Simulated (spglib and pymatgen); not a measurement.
Li$_{2}$TeO$_{3}$ structure problem

```cif
data_Li16O24Te8
_chemical_formula_sum 'Li16 Te8 O24'
_space_group_name_H-M_alt 'C2/c'
_space_group_IT_number 15
_space_group_name_Hall '-C 2yc'
_cell_length_a 5.04886
_cell_length_b 9.48233
_cell_length_c 13.56821
_cell_angle_alpha 90.000
_cell_angle_beta 95.605
_cell_angle_gamma 90.000
loop_
_atom_site_label
_atom_site_type_symbol
_atom_site_symmetry_multiplicity
_atom_site_Wyckoff_symbol
_atom_site_fract_x
_atom_site_fract_y
_atom_site_fract_z
_atom_site_occupancy
Li1 Li 8 f 0.29577 0.25066 0.18145 1
Li2 Li 8 f 0.20583 0.06586 0.31514 1
Te1 Te 8 f 0.26003 0.09300 0.58911 1
O1 O 8 f 0.12978 0.40956 0.11204 1
O2 O 8 f 0.17681 0.05739 0.16912 1
O3 O 8 f 0.31948 0.25922 0.32770 1
```

**Question.** List the strongest reflections for Cu Kα radiation (λ = 1.54184 Å).

**Answer.** Simulated powder pattern, Cu Kα, λ = 1.54184 Å (kinematic, ideal powder, no thermal factors, no anomalous dispersion; the 30 strongest lines at most, above 1 %, up to 2θ = 90°):

```tsv
2θ (°)	I/Imax (%)	hkl
13.11	14	(002)
18.72	19	(020)
19.85	46	(021)
20.51	40	(-1 1 1)
21.60	32	(111)
23.01	63	(-1 1 2)
24.94	79	(112)
26.40	40	(004)
27.32	100	(023)
31.89	25	(-1 1 4)
33.81	42	(-1 3 1)
34.51	11	(131)
34.74	11	(114)
35.74	35	(200)
40.06	8.3	(006)
43.13	18	(043)
43.89	21	(-2 2 3)
46.52	21	(-1 3 5)
47.16	7.9	(204)
47.19	18	(223)
49.17	12	(135)
51.12	11	(027)
52.90	7.9	(-1 5 2)
53.88	9.2	(152)
55.80	7.6	(-2 4 3)
56.37	8.9	(046)
57.87	8.4	(-1 5 4)
58.39	8.8	(060)
58.90	9.4	(312)
62.54	14	(-3 3 1)
```

Coordinates from mp-27231 of the Materials Project (computed, not measured). By spglib and pymatgen, symprec 0.01 Å.
